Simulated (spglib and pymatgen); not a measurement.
Space group P4/nmm, origin choice 1 (No. 129); a = 4.1586 Å, b = 4.1586 Å, c = 9.1592 Å, α = 90.00°, β = 90.00°, γ = 90.00°

```json
[
 {"atom": "Nd", "site": "2c", "symmetry": "4mm", "x": "0.5000", "y": "0.0000", "z": "0.1238"},
 {"atom": "Mn", "site": "2b", "symmetry": "-4m2", "x": "0.5000", "y": "0.5000", "z": "0.5000"},
 {"atom": "As", "site": "2c", "symmetry": "4mm", "x": "0.0000", "y": "0.5000", "z": "0.3186"},
 {"atom": "O", "site": "2a", "symmetry": "-4m2", "x": "0.0000", "y": "0.0000", "z": "0.0000"}
]
```

All O atoms are moved by 0.15 Å along [100], the rest is kept.

Question: Give the symmetry of the changed crystal and its independent sites.

Answer: Orthorhombic, point group mm2 (order 4, from 16), Pearson symbol oP8. (No energy is implied.) Sites in one of the equivalent settings:

Space group Pmn2₁ (No. 31); a = c = 4.1586 Å, b = 9.1592 Å, α = β = γ = 90.00°

```
atom  site  symmetry       x       y       z
----  ----  --------  ------  ------  ------
Nd      2a       m..  0.0000  0.1238  0.5000
Mn      2a       m..  0.5000  0.5000  0.5000
As      2a       m..  0.5000  0.3186  0.0000
O       2a       m..  0.0000  0.0000  0.0361
```

Coordinates from mp-19823 of the Materials Project (computed, not measured). By spglib and pymatgen, symprec 0.01 Å.
